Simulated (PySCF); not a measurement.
Gas-phase reaction: SnH2F2 + O2 → SnO2 + 2 HF

Computed with PySCF and rigid-rotor harmonic-oscillator thermochemistry at 1 bar. † marks an energy on the PBE0/def2-TZVP geometry and frequencies; other levels use their own. CCSD(T) freezes the core. Open shells (unrestricted): O2 (multiplicity 3); the rest are closed-shell singlets. Sn: scalar-relativistic def2 core potential, no spin-orbit coupling. SnH2F2, SnO2: computed as isolated molecules; such fragments, hydroxides, amides, oligomers or adducts are transient or little studied in the gas. CCSD(T) isn't extrapolated to the basis-set limit; its ΔH°(298 K) is 67.0 kJ in def2-SVP and -26.4 kJ in def2-TZVPP. The harmonic model lacks anharmonicity and excited electronic states, which grow with temperature; levels with a mode under 35 cm⁻¹ are left out. Warning, large T1 diagnostic: SnO2 (CCSD(T)/def2-SVP†).

| level | ΔE electronic, kJ | ΔH°(298 K), kJ | ΔS°(298 K), J/K | ΔG°(600 K), kJ |
|---|---|---|---|---|
| BLYP/def2-TZVP† | -36 | -24 | 106 | -88 |
| CCSD(T)/def2-SVP† | 55 | 67 | 106 | 3 |
| PBE/def2-SVP | 59 | 71 | 108 | 5 |
| PBE/def2-TZVP† | -24 | -11 | 106 | -76 |
| PBE0/def2-SVP† | 100 | 112 | 106 | 48 |
| ωB97M-V/def2-TZVP† | 28 | 41 | 106 | -24 |
ΔH° is lowest at BLYP/def2-TZVP† and highest at PBE0/def2-SVP†. No reference value is set beside these.
